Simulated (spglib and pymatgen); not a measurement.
This cell was written in a non-standard basis with a shifted origin.

```
K6InP3
1.0
   -4.49906     7.76487     0.00000
    5.97645     0.03910    -9.46472
   -8.92325     0.00000     0.00000
In K P
2 12 6
Direct
  0.38549   0.92357   0.46033
  0.73329   0.42687   0.45083
  0.05569   0.02247   0.19273
  0.11289   0.57017   0.17353
  0.35799   0.28547   0.02513
  0.36169   0.56537   0.52333
  0.70829   0.56517   0.94443
  0.07599   0.30557   0.70583
  0.46629   0.15897   0.27743
  0.99749   0.76517   0.71003
  0.68929   0.17587   0.59853
  0.93989   0.11567   0.95173
  0.74479   0.79737   0.42613
  0.43389   0.78887   0.96363
  0.73549   0.41557   0.15753
  0.00859   0.40247   0.44743
  0.11789   0.93457   0.44293
  0.68529   0.91407   0.18193
  0.35969   0.93447   0.76133
  0.44509   0.43137   0.73303
```

### Question
What is the symmetry of this crystal? Give space group, standard cell and sites.

### Answer
Triclinic, point group 1, Pearson symbol aP20; the primitive cell holds 20 atoms. Sites, in one of the equivalent choices of origin:

Space group P1 (No. 1); a = 8.923 Å, b = 8.937 Å, c = 9.913 Å, α = 81.74°, β = 72.71°, γ = 60.33°

| atom | site | symmetry | x | y | z |
|---|---|---|---|---|---|
| K | 1a | 1 | 0.7340 | 0.8723 | 0.3830 |
| K | 1a | 1 | 0.2551 | 0.1467 | 0.6067 |
| K | 1a | 1 | 0.9691 | 0.1832 | 0.3745 |
| K | 1a | 1 | 0.0230 | 0.8001 | 0.6065 |
| K | 1a | 1 | 0.6264 | 0.5513 | 0.6017 |
| K | 1a | 1 | 0.4003 | 0.4359 | 0.4067 |
| K | 1a | 1 | 0.8664 | 0.5144 | 0.8663 |
| K | 1a | 1 | 0.1167 | 0.4941 | 0.1494 |
| K | 1a | 1 | 0.7579 | 0.9047 | 0.0129 |
| K | 1a | 1 | 0.2307 | 0.1277 | 0.9960 |
| K | 1a | 1 | 0.5667 | 0.3783 | 0.0562 |
| K | 1a | 1 | 0.2450 | 0.7964 | 0.8864 |
| In | 1a | 1 | 0.5854 | 0.1717 | 0.7450 |
| In | 1a | 1 | 0.4204 | 0.8239 | 0.2483 |
| P | 1a | 1 | 0.2891 | 0.4470 | 0.7694 |
| P | 1a | 1 | 0.7164 | 0.5563 | 0.2373 |
| P | 1a | 1 | 0.5959 | 0.8835 | 0.7405 |
| P | 1a | 1 | 0.3895 | 0.1237 | 0.2578 |
| P | 1a | 1 | 0.8652 | 0.1739 | 0.7563 |
| P | 1a | 1 | 0.1561 | 0.7981 | 0.2374 |

Coordinates from mp-1224505 of the Materials Project (computed, not measured). Worked out with spglib and pymatgen to 0.01 Å.
